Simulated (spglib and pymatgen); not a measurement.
Space group Pmma (No. 51); a = 4.9603 Å, b = 3.2328 Å, c = 5.2140 Å, α = β = γ = 90.00°

```tsv
atom	site	symmetry	x	y	z
Mg	2f	mm2	0.2500	0.5000	0.3132
Cd	2e	mm2	0.7500	0.0000	0.1825
```

Task: How many optical modes are there at Γ, of which symmetry, and which show in IR and Raman spectra?

Result: Point group mmm, 4 atoms in the primitive cell, 12 modes. Γ = 2Ag + 2B2g + 2B3g + 2B1u + 2B2u + 2B3u. Acoustic: B1u + B2u + B3u. IR active: B1u + B2u + B3u. Raman active: 2Ag + 2B2g + 2B3g. Silent: none. (Labels as in phonopy's character tables, standard setting.)

Coordinates from mp-11307 of the Materials Project (computed, not measured). By spglib and pymatgen, symprec 0.01 Å.
